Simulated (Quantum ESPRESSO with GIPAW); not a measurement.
**19F and 7Li NMR of Li2BF5, calculated**

Aim: the magnetic shielding of every site in Li2BF5.

Method: DFT, PBEsol, plane-wave PAW (pslibrary 1.0.0 recipes), scalar-relativistic, GIPAW; a patched development version of the program, in Quantum ESPRESSO with GIPAW 8.0dev (patched build).

### 1. Starting point

The structure is tetragonal, space group I4_1/amd (No. 141). The conventional cell has a = 5.254 Å, b = 5.254 Å, c = 12.106 Å, α = 90.00°, β = 90.00°, γ = 90.00°. F has 1 B at 1.41 Å and 2 Li at 2.09 Å nearest. F has 4 Li at 2.00 Å nearest. B has 4 F at 1.41 Å nearest. Li has 6 F at 2.00 to 2.09 Å nearest. Farther neighbours and most contacts between anions are not listed.

The cell is a computed entry of the Materials Project; it need not be the form that is stable at ambient conditions.

This structure had its atoms relaxed beforehand (DFT, PBEsol, plane-wave PAW (pslibrary 1.0.0 recipes), Quantum ESPRESSO with GIPAW), starting from the database entry, since shieldings follow bond lengths closely.

### 2. Self-consistent run

GIPAW is a response on top of the ground state, so the wavefunctions come first. Their errors pass straight into the induced current, hence the tight threshold. No empty states are asked for: the response is solved without them. The mesh has a spacing of 0.43 Å⁻¹ at most. The PAW files were made with ld1.x from the pslibrary 1.0.0 recipes, with GIPAW reconstruction switched on (the recipe of F slightly mended, as the packaged one fails to give a sound file).

scf.in

```
&control
  calculation = 'scf'
  prefix = 'x'
  outdir = './tmp/'
  pseudo_dir = './'
/
&system
  ibrav = 0
  nat = 16
  ntyp = 3
  ecutwfc = 55
  ecutrho = 330
  nbnd = 44
/
&electrons
  conv_thr = 1.0d-10
  mixing_beta = 0.7
  electron_maxstep = 100
/
ATOMIC_SPECIES
  F 18.998 F.pbesol-n-kjpaw_psl.1.0.0-gipaw.UPF
  B 10.810 B.pbesol-n-kjpaw_psl.1.0.0-gipaw.UPF
  Li 6.940 Li.pbesol-sl-kjpaw_psl.1.0.0-gipaw.UPF
CELL_PARAMETERS angstrom
  -2.62702800 2.62702800 6.05319500
  2.62702800 -2.62702800 6.05319500
  2.62702800 2.62702800 -6.05319500
ATOMIC_POSITIONS crystal
  F 0.68373176 0.96299436 0.27926259
  F 0.71299436 0.93373176 0.77926259
  F 0.15446917 0.93373176 0.22073741
  F 0.68373176 0.40446917 0.72073741
  F 0.06626823 0.28700564 0.22073741
  F 0.03700564 0.31626824 0.72073741
  F 0.59553083 0.31626824 0.27926259
  F 0.06626823 0.84553083 0.77926259
  F 0.50000000 0.50000000 -0.00000000
  F 0.25000000 0.75000000 0.50000000
  B 0.75000000 0.25000000 0.50000000
  B 0.00000000 0.00000000 0.00000000
  Li 0.37500000 0.62500000 0.25000000
  Li 0.37500000 0.62500000 0.75000000
  Li 0.87500000 0.62500000 0.25000000
  Li 0.37500000 0.12500000 0.75000000
K_POINTS automatic
  4 4 4 0 0 0
```

Command:

```bash
> mpirun -np 4 pw.x -nk 4 -in scf.in > scf.out
```

The log of the run:

```text
using ibrav=0 with symmetry is DISCOURAGED, use correct ibrav instead

     bravais-lattice index     =            0
     lattice parameter (alat)  =      13.4215  a.u.
     unit-cell volume          =    1127.6405 (a.u.)^3
     number of atoms/cell      =           16
     number of atomic types    =            3
     number of electrons       =        88.00
     number of Kohn-Sham states=           44
     kinetic-energy cutoff     =      55.0000  Ry
     charge density cutoff     =     330.0000  Ry
     scf convergence threshold =      1.0E-10
     mixing beta               =       0.7000
     number of iterations used =            8  plain     mixing
     Exchange-correlation= SLA-PW-PSX-PSC
                           (   1   4  10   8   0   0   0)
[...]
F                 7.00    18.99800     F ( 1.00)
     B                 3.00    10.81000     B ( 1.00)
     Li                3.00     6.94000     Li( 1.00)

     16 Sym. Ops., with inversion, found ( 8 have fractional translation)
[...]
number of k points=    13
[...]
Dense  grid:   114147 G-vectors     FFT dimensions: (  80,  80,  80)

     Smooth grid:    62219 G-vectors     FFT dimensions: (  64,  64,  64)

     Check: negative core charge=   -0.000003

     Initial potential from superposition of free atoms

     starting charge      87.9802, renormalised to      88.0000
     Starting wfcs are   68 randomized atomic wfcs

     Self-consistent Calculation

     iteration #  1     ecut=    55.00 Ry     beta= 0.70
     Davidson diagonalization with overlap
     ethr =  1.00E-02,  avg # of iterations =  2.0

     total energy              =    -671.02918492 Ry
     estimated scf accuracy    <       1.33793301 Ry

     iteration #  2     ecut=    55.00 Ry     beta= 0.70
     Davidson diagonalization with overlap
     ethr =  1.52E-03,  avg # of iterations =  3.3

     total energy              =    -671.41792607 Ry
     estimated scf accuracy    <       1.09785654 Ry

     iteration #  3     ecut=    55.00 Ry     beta= 0.70
     Davidson diagonalization with overlap
     ethr =  1.25E-03,  avg # of iterations =  2.0

     total energy              =    -671.62385038 Ry
     estimated scf accuracy    <       0.02213909 Ry

[...]
total energy              =    -671.63708596 Ry
[...]
iteration # 12     ecut=    55.00 Ry     beta= 0.70
     Davidson diagonalization with overlap
     ethr =  2.56E-12,  avg # of iterations =  2.6

     total energy              =    -671.63708596 Ry
     estimated scf accuracy    <          5.6E-10 Ry

     iteration # 13     ecut=    55.00 Ry     beta= 0.70
     Davidson diagonalization with overlap
     ethr =  6.33E-13,  avg # of iterations =  3.1

     End of self-consistent calculation
     [one-electron energies left out]

!    total energy              =    -671.63708596 Ry
     total all-electron energy =     -2152.424172 Ry
     estimated scf accuracy    <          8.9E-13 Ry

     The total energy is the sum of the following terms:
     one-electron contribution =    -308.54310382 Ry
     hartree contribution      =     194.79071164 Ry
     xc contribution           =    -114.88872056 Ry
     ewald contribution        =    -326.26015954 Ry
     one-center paw contrib.   =    -116.73581368 Ry

     convergence has been achieved in  13 iterations
[...]
JOB DONE.
```

Elapsed: 45 s, on 4 MPI ranks of Arm Neoverse V2, shared host; peak memory 0.86 GiB.

It converged in 13 cycles to an estimated accuracy of 9e-13 Ry, on 13 irreducible k-points.

### 3. GIPAW: job nmr

A uniform field breaks periodicity, so gipaw.x applies it as a wave of small q and takes the limit. It solves for the first-order states, builds the induced current and gets the field at each nucleus by Biot–Savart; the PAW spheres add what the smooth waves miss near the nuclei. pawproj makes the reconstruction use the PAW data sets' own projectors.

nmr.in

```
&inputgipaw
  job = 'nmr'
  prefix = 'x'
  tmp_dir = './tmp/'
  restart_mode = 'from_scratch'
  verbosity = 'low'
  q_gipaw = 0.01
  spline_ps = .true.
  conv_threshold = 1.0d-11
  use_nmr_macroscopic_shape = .false.
  pawproj(1) = .true.
  pawproj(2) = .true.
  pawproj(3) = .true.
/
```

Command:

```bash
> mpirun -np 4 gipaw.x -in nmr.in > nmr.out
```

The log of the run:

```text
[banner, memory and clock lines left out]
[a note of our patched build left out]

     Parallelizing q-star over 1 images

     IMPORTANT: XC functional enforced from input :
     Exchange-correlation= PBESOL
                           (   1   4  10   8   0   0   0)
     Any further DFT definition will be discarded
     Please, verify this is what you really want

     Check: negative core charge=   -0.000003
[...]
alpha_pv=     82.0160 eV

     spline_ps is .false., expect some extrapolation errors

     q-space interpolation up to    66.00 Rydberg

     GIPAW job: nmr
     NMR macroscopic correction: no
[...]
Computing the magnetic susceptibility     isolve=0    ethr=  0.1000E-10
     Starting from scratch
     k-point #    1 of    13      pool #  1    cpu time:       0.8
[...]
End of magnetic susceptibility calculation

     f-sum rule (1st term):
           -69.8953         -0.0000          0.0000
             0.0000        -69.8953          0.0000
             0.0000          0.0000        -69.8786

     f-sum rule (2nd term):
            -3.5731         -0.0000         -0.0000
             0.0000         -3.5731         -0.0000
            -0.0000         -0.0000         -3.5899

     f-sum rule (should be   -73.4430):
           -73.4684         -0.0000          0.0000
             0.0000        -73.4684          0.0000
             0.0000          0.0000        -73.4684

[... susceptibilities left out ...]
     Contributions to the NMR chemical shifts: -------------------------------

     Macroscopic shape contribution in ppm:                    0.00
             0.0000          0.0000          0.0000
             0.0000          0.0000          0.0000
             0.0000          0.0000          0.0000

     Core contribution in ppm:

     Atom  1  F   pos: (  0.206587 -0.000000  1.165459)  core sigma:         305.83
     Atom  2  F   pos: (  0.369880  0.206587  0.739320)  core sigma:         305.83
     Atom  3  F   pos: (  0.369880 -0.206587  0.739320)  core sigma:         305.83
     Atom  4  F   pos: (  0.163293  0.369880  0.313181)  core sigma:         305.83
     Atom  5  F   pos: (  0.163293 -0.000000  0.112958)  core sigma:         305.83
     Atom  6  F   pos: (  0.369880  0.163293 -0.313181)  core sigma:         305.83
     Atom  7  F   pos: (  0.000000  0.206587  0.539097)  core sigma:         305.83
     Atom  8  F   pos: (  0.576468 -0.000000  0.112958)  core sigma:         305.83
     Atom  9  F   pos: (  0.000000  0.000000  0.852278)  core sigma:         305.83
     Atom 10  F   pos: (  0.369880 -0.000000  0.426139)  core sigma:         305.83
     Atom 11  B   pos: (  0.000000  0.369880  0.426139)  core sigma:         164.77
     Atom 12  B   pos: (  0.000000  0.000000  0.000000)  core sigma:         164.77
     Atom 13  Li  pos: (  0.184940  0.000000  0.639208)  core sigma:           0.00
     Atom 14  Li  pos: (  0.369880  0.184940  0.213069)  core sigma:           0.00
     Atom 15  Li  pos: ( -0.000000  0.184940  1.065347)  core sigma:           0.00
     Atom 16  Li  pos: (  0.184940  0.369880 -0.213069)  core sigma:           0.00

     Bare contribution in ppm:

     Atom  1  F   pos: (  0.206587 -0.000000  1.165459)  bare sigma:          94.22
[...]
Atom  2  F   pos: (  0.369880  0.206587  0.739320)  bare sigma:          94.22
[...]
Atom  3  F   pos: (  0.369880 -0.206587  0.739320)  bare sigma:          94.22
[...]
Atom  4  F   pos: (  0.163293  0.369880  0.313181)  bare sigma:          94.22
[...]
Atom  5  F   pos: (  0.163293 -0.000000  0.112958)  bare sigma:          94.22
[...]
Atom  6  F   pos: (  0.369880  0.163293 -0.313181)  bare sigma:          94.22
[...]
Atom  7  F   pos: (  0.000000  0.206587  0.539097)  bare sigma:          94.22
[...]
Atom  8  F   pos: (  0.576468 -0.000000  0.112958)  bare sigma:          94.22
[...]
Atom  9  F   pos: (  0.000000  0.000000  0.852278)  bare sigma:         103.52
[...]
Atom 10  F   pos: (  0.369880 -0.000000  0.426139)  bare sigma:         103.52
[...]
Atom 11  B   pos: (  0.000000  0.369880  0.426139)  bare sigma:         -45.70
[...]
Atom 12  B   pos: (  0.000000  0.000000  0.000000)  bare sigma:         -45.70
[...]
Atom 13  Li  pos: (  0.184940  0.000000  0.639208)  bare sigma:          13.15
[...]
Atom 14  Li  pos: (  0.369880  0.184940  0.213069)  bare sigma:          13.15
[...]
Atom 15  Li  pos: ( -0.000000  0.184940  1.065347)  bare sigma:          13.15
[...]
Atom 16  Li  pos: (  0.184940  0.369880 -0.213069)  bare sigma:          13.15
[...]
Diamagnetic contribution in ppm:

     Atom  1  F   pos: (  0.206587 -0.000000  1.165459)  dia sigma:          43.51
[...]
Atom  2  F   pos: (  0.369880  0.206587  0.739320)  dia sigma:          43.51
[...]
Atom  3  F   pos: (  0.369880 -0.206587  0.739320)  dia sigma:          43.51
[...]
Atom  1  F   pos: (  0.206587 -0.000000  1.165459)  para_oo sigma:          -0.87
[...]
Atom  2  F   pos: (  0.369880  0.206587  0.739320)  para_oo sigma:          -0.87
[...]
Atom  3  F   pos: (  0.369880 -0.206587  0.739320)  para_oo sigma:          -0.87
[...]
Atom  4  F   pos: (  0.163293  0.369880  0.313181)  para_oo sigma:          -0.87
[...]
Atom  5  F   pos: (  0.163293 -0.000000  0.112958)  para_oo sigma:          -0.87
[...]
Atom  6  F   pos: (  0.369880  0.163293 -0.313181)  para_oo sigma:          -0.87
[...]
Atom  7  F   pos: (  0.000000  0.206587  0.539097)  para_oo sigma:          -0.87
[...]
Atom  8  F   pos: (  0.576468 -0.000000  0.112958)  para_oo sigma:          -0.87
[...]
Atom  9  F   pos: (  0.000000  0.000000  0.852278)  para_oo sigma:          -1.03
[...]
Atom 10  F   pos: (  0.369880 -0.000000  0.426139)  para_oo sigma:          -1.03
[...]
Atom 11  B   pos: (  0.000000  0.369880  0.426139)  para_oo sigma:          -0.21
[...]
Atom 12  B   pos: (  0.000000  0.000000  0.000000)  para_oo sigma:          -0.21
[...]
Atom 13  Li  pos: (  0.184940  0.000000  0.639208)  para_oo sigma:          -0.01
[...]
Atom 14  Li  pos: (  0.369880  0.184940  0.213069)  para_oo sigma:          -0.01
[...]
Atom 15  Li  pos: ( -0.000000  0.184940  1.065347)  para_oo sigma:          -0.01
[...]
Atom 16  Li  pos: (  0.184940  0.369880 -0.213069)  para_oo sigma:          -0.01
[...]
Paramagnetic US L_R Q_R contribution in ppm:

     Atom  1  F   pos: (  0.206587 -0.000000  1.165459)  para_lq sigma:        -296.04
[...]
Atom  2  F   pos: (  0.369880  0.206587  0.739320)  para_lq sigma:        -296.04
[...]
Atom  3  F   pos: (  0.369880 -0.206587  0.739320)  para_lq sigma:        -296.04
[...]
Atom  4  F   pos: (  0.163293  0.369880  0.313181)  para_lq sigma:        -296.04
[...]
Atom  5  F   pos: (  0.163293 -0.000000  0.112958)  para_lq sigma:        -296.04
[...]
Atom  6  F   pos: (  0.369880  0.163293 -0.313181)  para_lq sigma:        -296.04
[...]
Atom  7  F   pos: (  0.000000  0.206587  0.539097)  para_lq sigma:        -296.04
[...]
Atom  8  F   pos: (  0.576468 -0.000000  0.112958)  para_lq sigma:        -296.04
[...]
Atom  9  F   pos: (  0.000000  0.000000  0.852278)  para_lq sigma:        -304.94
[...]
Atom 10  F   pos: (  0.369880 -0.000000  0.426139)  para_lq sigma:        -304.94
[...]
Atom 11  B   pos: (  0.000000  0.369880  0.426139)  para_lq sigma:          -4.78
[...]
Atom 12  B   pos: (  0.000000  0.000000  0.000000)  para_lq sigma:          -4.78
[...]
Atom 13  Li  pos: (  0.184940  0.000000  0.639208)  para_lq sigma:          -0.18
[...]
Atom 14  Li  pos: (  0.369880  0.184940  0.213069)  para_lq sigma:          -0.18
[...]
Atom 15  Li  pos: ( -0.000000  0.184940  1.065347)  para_lq sigma:          -0.18
[...]
Atom 16  Li  pos: (  0.184940  0.369880 -0.213069)  para_lq sigma:          -0.18
[...]
Total NMR chemical shifts in ppm: ---------------------------------------
     (adopting the Simpson convention for anisotropy and asymmetry)-----------

     Atom  1  F   pos: (  0.206587 -0.000000  1.165459)  Total sigma:         309.89
           331.1376          0.0000         32.9163
             0.0000        286.6383          0.0000
            34.4318          0.0000        311.8804

     F       1    anisotropy:     69.97    eta:    0.0033
[...]
Atom  2  F   pos: (  0.369880  0.206587  0.739320)  Total sigma:         309.89
[... its tensor is left out ...]
     Atom  3  F   pos: (  0.369880 -0.206587  0.739320)  Total sigma:         309.89
[... its tensor is left out ...]
     Atom  4  F   pos: (  0.163293  0.369880  0.313181)  Total sigma:         309.89
[... its tensor is left out ...]
     Atom  5  F   pos: (  0.163293 -0.000000  0.112958)  Total sigma:         309.89
[... its tensor is left out ...]
     Atom  6  F   pos: (  0.369880  0.163293 -0.313181)  Total sigma:         309.89
[... its tensor is left out ...]
     Atom  7  F   pos: (  0.000000  0.206587  0.539097)  Total sigma:         309.89
[... its tensor is left out ...]
     Atom  8  F   pos: (  0.576468 -0.000000  0.112958)  Total sigma:         309.89
[... its tensor is left out ...]
     Atom  9  F   pos: (  0.000000  0.000000  0.852278)  Total sigma:         362.46
           351.9034          0.0000          0.0000
             0.0000        351.9034          0.0000
             0.0000          0.0000        383.5627

     F       9    anisotropy:     31.66    eta:    0.0000
[...]
Atom 10  F   pos: (  0.369880 -0.000000  0.426139)  Total sigma:         362.46
[... its tensor is left out ...]
     Atom 11  B   pos: (  0.000000  0.369880  0.426139)  Total sigma:          86.89
            86.7087         -0.0000          0.0000
             0.0000         86.7087          0.0000
            -0.0000          0.0000         87.2626

     B      11    anisotropy:      0.55    eta:    0.0000
[...]
Atom 12  B   pos: (  0.000000  0.000000  0.000000)  Total sigma:          86.89
[... its tensor is left out ...]
     Atom 13  Li  pos: (  0.184940  0.000000  0.639208)  Total sigma:          82.29
            83.8572          0.0000         -2.9108
             0.0000         80.9195          0.0000
            -2.7948          0.0000         82.1073

     Li     13    anisotropy:      5.51    eta:    0.2509
[...]
Atom 14  Li  pos: (  0.369880  0.184940  0.213069)  Total sigma:          82.29
[... its tensor is left out ...]
     Atom 15  Li  pos: ( -0.000000  0.184940  1.065347)  Total sigma:          82.29
[... its tensor is left out ...]
     Atom 16  Li  pos: (  0.184940  0.369880 -0.213069)  Total sigma:          82.29
[... its tensor is left out ...]
```

It took 11 min on 4 MPI ranks; peak memory 0.69 GiB; 42 min of CPU time.

The f-sum rule is met to 0.025 of 73.4 (0.03 %). Converged shieldings require that this miss be small, but a small miss does not prove them.

From the symmetric part of each tensor, with principal values σ11 ≤ σ22 ≤ σ33: σ_iso is their mean, the span is σ33 − σ11 and the skew 3(σ_iso − σ22)/span. (gipaw.x prints an anisotropy in another convention.)

```csv
site,atom no.,atoms in cell,σ_iso (ppm),span (ppm),skew
F(1),1,8,309.9,70.0,1.00
F(2),9,2,362.5,31.7,1.00
B,11,2,86.9,0.6,1.00
Li,13,4,82.29,5.97,0.69
```

The macroscopic shape term is switched off. For a spherical sample the valence susceptibility of this run would add about 7 ppm to every site, a rough estimate, since the susceptibility converges slowly and lacks part of the PAW terms. Differences within the crystal don't depend on it, but shieldings of different compounds can't be compared to better than a few ppm without it.

An axis of order three or more runs through F(2) and B, so two principal values coincide and the skew is ±1. In this run the largest span is that of F(1) (site symmetry m), with principal values 286.5, 286.6 and 356.5 ppm. On F(1) the most shielded direction lies along its short bond to B: a field along the bond can't mix the bonding orbital with those across it, so the paramagnetic term is smallest there.

7Li and 11B also have a quadrupolar coupling here. It is not given: on PAW files the efg job of this gipaw.x leaves out the augmentation charge of neighbouring atoms and can miss by tens of per cent.

### 4. From shieldings to shifts

Spectra are read against a reference compound, and shifts rise as shieldings fall. A slope other than one corrects for the functional's tendency to overstate or understate differences of shielding. For ¹H and ⁷Li, with little paramagnetic shielding, slope and scatter come mostly from geometry, vibration and the shape term.

Shifts follow from reference lines fitted to measured solids with this functional and these files. 19F: δ = (90.6 − σ) / 1.258, zero at CFCl3, fitted to 14 measured values, from BaF2, BaLiF3, CdF2, InF3, K3YF6, KF, LiF, MgF2 and NaF and others, with a scatter of 7.1 ppm r.m.s. (CaF2 and ScF3 fall off this line, as semilocal functionals put their cations' empty d or f shells too low, and are left out), on σ without the shape term; 7Li: δ = (87.45 − σ), zero at aqueous Li+, fitted to 8 measured values, from Li2CO3, Li2O, Li2S, Li2Si2O5, LiBr, LiCl, LiF and LiPF6, with a scatter of 0.96 ppm r.m.s., with σ taken with the shape term of a sphere (6.6 ppm here). Kinds of site that fitted badly were split off after the misses were seen, so the scatter is that of the points kept. Sites of another kind, or outside the range of a line, get no shift.

Covalently bonded atoms count as neighbours within 1.18 times the sum of their radii. Otherwise a cation's neighbours lie within 1.2 times its shortest bond (1.3 for large cations, each anion's radius taken off where they differ), and an anion's are the cations that count it.

```
site  atom no.  atoms in cell   surroundings     bonds (Å)  δ_iso (ppm)
F(1)         1              8  bound to BLi2  1.41 to 2.09            -
F(2)         9              2   bound to Li4         2.004       -216.2
   B        11              2            BF4         1.410            -
  Li        13              4           LiF6  2.00 to 2.09        -1.49
```

By surroundings the F shieldings are 3-coordinate: 309.9; 4-coordinate: 362.5 ppm.

Simulated spectrum: 19F MAS at 30 kHz, 16.4 T (657.3 MHz), lines broadened by 2 ppm; the axis counts ppm from the isotropic position of F(2), as −Δσ; rigid lattice, with dipolar and J couplings left out. Lines over 1.5 % of the strongest (ppm: area): 98.2: 0.08, 52.6: 1.00, 6.9: 0.06, 0.0: 0.28, -38.7: 0.02. Spinning sidebands lie 45.6 ppm apart.

At this broadening the 2 isotropic lines are resolved; in a real sample the residual dipolar coupling among these abundant spins may hide that.

### 5. What came out

```json
{
 "19F shielding without shape term": "309.9, 362.5 ppm",
 "7Li shift": "-1.49 ppm",
 "11B shielding without shape term": "86.9 ppm"
}
```

What this shows: 19F has 2 sites, in the ratio 4:1: F(1) (bound to BLi2) at a shielding of 309.9 and F(2) (bound to Li4) at a shielding of 362.5 ppm, shape term left out. A shift needs a reference, δ = σ_ref − σ, fixed on measured compounds; for 19F of this kind at this level too few were at hand, or they scattered too widely about a line for F(1), so shieldings are compared here. 7Li has one site (LiF6), with isotropic shift -1.49 ppm. No sound run at another cutoff or mesh is at hand, so convergence rests on the f-sum rule and on experience with these files. Groups such as BF4 often reorient fast at room temperature, which averages anisotropies and couplings that this rigid-lattice calculation keeps whole. This build of gipaw.x prints that it is not audited and that its numbers are no references by themselves. It also reports spline_ps as false although the input sets it; why was not traced.

[Banner, clock, file and message-heading lines were taken out of the pw.x and gipaw.x logs.]

[Logs are printed without paths, hosts, clocks, repeated set-up lines and the standing remarks that a program may print on its own settings, such as how far it seeks lower states.]

[Hosts, paths, dates, database ids (printed as entryN), source tags and the programs' standing remarks are cut or masked in the printed files.]

[Where no reference line passes its bar on scatter, no shift is given, so a measured shift of this compound may stand uncompared.]
